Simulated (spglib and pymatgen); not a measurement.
## Na2Al2B2O7 in P-31c

Space group P-31c (No. 163); a = 4.873 Å, b = 4.873 Å, c = 15.595 Å, α = 90.00°, β = 90.00°, γ = 120.00°

```csv
atom,site,symmetry,x,y,z
Na,2a,3.2,0.0000,0.0000,0.2500
Na,2b,-3..,0.0000,0.0000,0.0000
Al,4f,3..,0.6667,0.3333,0.1388
B,4f,3..,0.3333,0.6667,0.1041
O,12i,1,0.0393,0.3944,0.1041
O,2d,3.2,0.6667,0.3333,0.2500
```

The cell is strained by +3 % along [110]; perpendicular directions and fractional coordinates are kept.

**Question.** Which space group has the crystal after this change?

**Answer.** Monoclinic, point group 2/m (order 4, from 12), Pearson symbol mS52. Sites in one of the equivalent settings:

Space group C2/c (No. 15); a = 5.0187 Å, b = 8.4395 Å, c = 15.5945 Å, α = 90.00°, β = 90.00°, γ = 90.00°

```json
[
 {"atom": "Na", "site": "4e", "symmetry": "2", "x": "0.0000", "y": "0.0000", "z": "0.2500"},
 {"atom": "Na", "site": "4a", "symmetry": "-1", "x": "0.0000", "y": "0.0000", "z": "0.0000"},
 {"atom": "Al", "site": "8f", "symmetry": "1", "x": "0.0000", "y": "0.3333", "z": "0.1388"},
 {"atom": "B", "site": "8f", "symmetry": "1", "x": "0.0000", "y": "0.6667", "z": "0.1041"},
 {"atom": "O", "site": "8f", "symmetry": "1", "x": "0.2169", "y": "0.1776", "z": "0.1041"},
 {"atom": "O", "site": "8f", "symmetry": "1", "x": "0.1252", "y": "0.5197", "z": "0.1041"},
 {"atom": "O", "site": "8f", "symmetry": "1", "x": "0.1579", "y": "0.1972", "z": "0.6041"},
 {"atom": "O", "site": "4e", "symmetry": "2", "x": "0.0000", "y": "0.3333", "z": "0.2500"}
]
```

The structure is the DFT-relaxed one (GGA, GGA+U or r2SCAN) of Materials Project entry mp-554041. (spglib and pymatgen; tolerance 0.01 Å.)
